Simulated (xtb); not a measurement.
H$_{5}$Si$_{2}$ (SMILES [SiH2-][SiH3]), charge -1, singlet, from a rough starting geometry; xtb with GFN2-xTB.

xtb was given this input:
```
$ xtb mol.xyz --gfn 2 --chrg -1 --opt vtight --json

# file mol.xyz
7

Si    -0.00816849     0.20532775     1.42296935
Si     0.01919776     0.22981935    -0.94978329
H     -1.21798829    -0.45824198     1.90582225
H      1.21155408    -0.43368786     1.97490675
H      0.04391635    -1.22564127    -1.47236754
H     -1.22158231     0.90634178    -1.41973191
H      1.19038256     0.90405454    -1.46265943
```

What the program printed (banner, timings and long lists left out):

```
   ID    Z sym.   atoms
    1   14 Si     1, 2
    2    1 H      3-7

           -------------------------------------------------
          |                Calculation Setup                |
           -------------------------------------------------

           -------------------------------------------------
          |                 G F N 2 - x T B                 |
           -------------------------------------------------

          ...................................................
          :                      SETUP                      :
          :.................................................:
          :  # basis functions                  25          :
          :  # atomic orbitals                  23          :
          :  # shells                           11          :
          :  # electrons                        14          :
          :  max. iterations                   250          :
          :  Hamiltonian                  GFN2-xTB          :
          :  restarted?                      false          :
          :  GBSA solvation                  false          :
          :  PC potential                    false          :
          :  electronic temp.          300.0000000     K    :
          :  accuracy                    1.0000000          :
          :  -> integral cutoff          0.2500000E+02      :
          :  -> integral neglect         0.1000000E-07      :
          :  -> SCF convergence          0.1000000E-05 Eh   :
          :  -> wf. convergence          0.1000000E-03 e    :
          :  Broyden damping             0.4000000          :
          :  net charge                         -1          :
          :  unpaired electrons                  0          :
          ...................................................

 iter      E             dE          RMSdq      gap      omega  full diag
   1     -6.0290298 -0.602903E+01  0.977E+00    3.43       0.0  T
   2     -6.1256087 -0.965789E-01  0.940E+00    1.78       1.0  T
   3     -6.1519949 -0.263862E-01  0.573E+00    2.49       1.0  T
   4     -6.1462771  0.571779E-02  0.312E+00    2.34       1.0  T
   5     -6.1534913 -0.721413E-02  0.819E-01    2.70       1.0  T
   6     -6.1533017  0.189540E-03  0.719E-01    2.70       1.0  T
   7     -6.1536185 -0.316770E-03  0.186E-01    2.85       1.0  T
   8     -6.1536672 -0.486534E-04  0.846E-02    2.84       1.0  T
   9     -6.1536809 -0.137487E-04  0.533E-02    2.84       1.0  T
  10     -6.1536866 -0.570872E-05  0.425E-02    2.85       1.0  T
  11     -6.1536894 -0.275855E-05  0.392E-02    2.86       1.0  T
  12     -6.1536936 -0.418060E-05  0.110E-02    2.87       3.4  T
  13     -6.1536940 -0.492200E-06  0.341E-03    2.88      11.1  T
  14     -6.1536941 -0.105640E-07  0.160E-03    2.88      23.7  T
  15     -6.1536941 -0.391394E-08  0.394E-04    2.88      96.0  T
  16     -6.1536941 -0.103135E-08  0.116E-04    2.88     326.0  T

   *** convergence criteria satisfied after 16 iterations ***

         :::::::::::::::::::::::::::::::::::::::::::::::::::::
         ::                     SUMMARY                     ::
         :::::::::::::::::::::::::::::::::::::::::::::::::::::
         :: total energy              -6.109184683817 Eh    ::
         :: gradient norm              0.069793546018 Eh/a0 ::
         :: HOMO-LUMO gap              2.879065720247 eV    ::
         ::.................................................::
         :: SCC energy                -6.153692929676 Eh    ::
         :: -> isotropic ES            0.092241333803 Eh    ::
         :: -> anisotropic ES          0.004752421159 Eh    ::
         :: -> anisotropic XC         -0.000289304350 Eh    ::
         :: -> dispersion             -0.005810456033 Eh    ::
         :: repulsion energy           0.044508245859 Eh    ::
         :: add. restraining           0.000000000000 Eh    ::
         :: total charge              -1.000000000000 e     ::
         :::::::::::::::::::::::::::::::::::::::::::::::::::::

      -----------------------------------------------------------
     |                   =====================                   |
     |                        A N C O P T                        |
     |                   =====================                   |
     |               Approximate Normal Coordinate               |
     |                Rational Function Optimizer                |
      -----------------------------------------------------------
      -----------------------------------------------------------
     |                   =====================                   |
     |                        A N C O P T                        |
     |                   =====================                   |
     |               Approximate Normal Coordinate               |
     |                Rational Function Optimizer                |
      -----------------------------------------------------------

          ...................................................
          :                      SETUP                      :
          :.................................................:
          :   optimization level         verytight          :
          :   max. optcycles                   200          :
          :   ANC micro-cycles                  20          :
          :   degrees of freedom                15          :
          :.................................................:
          :   RF solver                   davidson          :
          :   write xtbopt.log                true          :
          :   linear?                        false          :
          :   energy convergence         0.1000000E-06 Eh   :
          :   grad. convergence          0.2000000E-03 Eh/α :
          :   maxmium RF displ.          1.0000000          :
          :   Hlow (freq-cutoff)         0.1000000E-01      :
          :   Hmax (freq-cutoff)         5.0000000          :
          :   S6 in model hess.         20.0000000          :
[...]
 * total energy  :    -6.1091847 Eh     change       -0.1321254E-10 Eh
 * total energy  :    -6.1176835 Eh     change       -0.8498795E-02 Eh
 * total energy  :    -6.1248210 Eh     change       -0.7137550E-02 Eh
 * total energy  :    -6.1267474 Eh     change       -0.1926377E-02 Eh
 * total energy  :    -6.1285556 Eh     change       -0.1808198E-02 Eh
 * total energy  :    -6.1287849 Eh     change       -0.2292855E-03 Eh
 * total energy  :    -6.1288437 Eh     change       -0.5877230E-04 Eh
 * total energy  :    -6.1288683 Eh     change       -0.2468151E-04 Eh
 * total energy  :    -6.1288675 Eh     change        0.8087590E-06 Eh
 * total energy  :    -6.1288703 Eh     change       -0.2790913E-05 Eh
 * total energy  :    -6.1288700 Eh     change        0.3427821E-06 Eh
 * total energy  :    -6.1288706 Eh     change       -0.6124904E-06 Eh
 * total energy  :    -6.1288706 Eh     change       -0.1677238E-07 Eh
   *** GEOMETRY OPTIMIZATION CONVERGED AFTER 13 ITERATIONS ***
[...]
          :  -> wf. convergence          0.1000000E-03 e    :
          :  Broyden damping             0.4000000          :
          :  net charge                         -1          :
          :  unpaired electrons                  0          :
          ...................................................

 iter      E             dE          RMSdq      gap      omega  full diag
   1     -6.1769392 -0.617694E+01  0.471E-05    3.21       0.0  T
   2     -6.1769392 -0.586198E-13  0.308E-05    3.21    1228.5  T
   3     -6.1769392 -0.976996E-14  0.633E-06    3.21    5970.3  T

   *** convergence criteria satisfied after 3 iterations ***

         :::::::::::::::::::::::::::::::::::::::::::::::::::::
         ::                     SUMMARY                     ::
         :::::::::::::::::::::::::::::::::::::::::::::::::::::
         :: total energy              -6.128870610916 Eh    ::
         :: gradient norm              0.000086050719 Eh/a0 ::
         :: HOMO-LUMO gap              3.210321824124 eV    ::
         ::.................................................::
         :: SCC energy                -6.176938312694 Eh    ::
         :: -> isotropic ES            0.106469356349 Eh    ::
         :: -> anisotropic ES         -0.000268347602 Eh    ::
         :: -> anisotropic XC         -0.005735426307 Eh    ::
         :: -> dispersion             -0.006962519092 Eh    ::
         :: repulsion energy           0.048067701778 Eh    ::
         :: add. restraining           0.000000000000 Eh    ::
         :: total charge              -1.000000000000 e     ::
         :::::::::::::::::::::::::::::::::::::::::::::::::::::

           -------------------------------------------------
          |                Property Printout                |
           -------------------------------------------------

    * Orbital Energies and Occupations

         #    Occupation            Energy/Eh            Energy/eV
      -------------------------------------------------------------
         1        2.0000           -0.4931970             -13.4206
         2        2.0000           -0.3763881             -10.2420
         3        2.0000           -0.2310112              -6.2861
         4        2.0000           -0.2296587              -6.2493
         5        2.0000           -0.2037383              -5.5440
         6        2.0000           -0.1609365              -4.3793
         7        2.0000           -0.0991470              -2.6979 (HOMO)
         8                          0.0188302               0.5124 (LUMO)
         9                          0.0242025               0.6586
        10                          0.0605688               1.6482
        11                          0.0759633               2.0671
        12                          0.1038146               2.8249
        13                          0.1450260               3.9464
        14                          0.1485893               4.0433
        15                          0.1726335               4.6976
        16                          0.2261803               6.1547
        17                          0.2527286               6.8771
        18                          0.5117192              13.9246
       ...                                ...                  ...
        23                          1.3435230              36.5591
      -------------------------------------------------------------
                  HL-Gap            0.1179772 Eh            3.2103 eV
             Fermi-level           -0.0401584 Eh           -1.0928 eV

     #   Z          covCN         q      C6AA      α(0)
     1  14 Si       2.774     0.002   198.317    30.922
     2  14 Si       3.685     0.297   102.418    19.387
     3   1 H        0.905    -0.256    16.251     6.307
     4   1 H        0.905    -0.256    16.262     6.309
     5   1 H        0.905    -0.205    11.226     5.242
     6   1 H        0.909    -0.290    20.976     7.165
     7   1 H        0.909    -0.290    20.974     7.164

 Mol. C6AA /au·bohr⁶  :       1970.679072
 Mol. C8AA /au·bohr⁸  :      75229.461229
 Mol. α(0) /au        :         82.494868

Wiberg/Mayer (AO) data.
largest (>0.10) Wiberg bond orders for each atom

 ---------------------------------------------------------------------------
     #   Z sym  total        # sym  WBO       # sym  WBO       # sym  WBO
 ---------------------------------------------------------------------------
     1  14 Si   3.082 --     2 Si   1.271     3 H    0.882     4 H    0.882
     2  14 Si   3.939 --     1 Si   1.271     5 H    0.874     6 H    0.866
                             7 H    0.866
     3   1 H    0.934 --     1 Si   0.882
     4   1 H    0.934 --     1 Si   0.882
     5   1 H    0.958 --     2 Si   0.874
     6   1 H    0.916 --     2 Si   0.866
     7   1 H    0.916 --     2 Si   0.866
 ---------------------------------------------------------------------------

Topologies differ in total number of bonds
Writing topology from bond orders to xtbtopo.mol

molecular dipole:
                 x           y           z       tot (Debye)
 q only:       -0.003       0.003      -0.139
   full:        0.009      -0.636      -1.031       3.080
molecular quadrupole (traceless):
                xx          xy          yy          xz          yz          zz
 q only:        2.299      -0.072       6.073       0.009       3.637      -8.372
  q+dip:        3.913      -0.035       5.870       0.060       0.175      -9.784
   full:        5.890       0.020       4.523       0.104      -1.871     -10.413

optimized geometry written to: xtbopt.xyz

           -------------------------------------------------
          | TOTAL ENERGY               -6.128870610916 Eh   |
          | GRADIENT NORM               0.000086050719 Eh/α |
          | HOMO-LUMO GAP               3.210321824124 eV   |
           -------------------------------------------------

normal termination of xtb
```
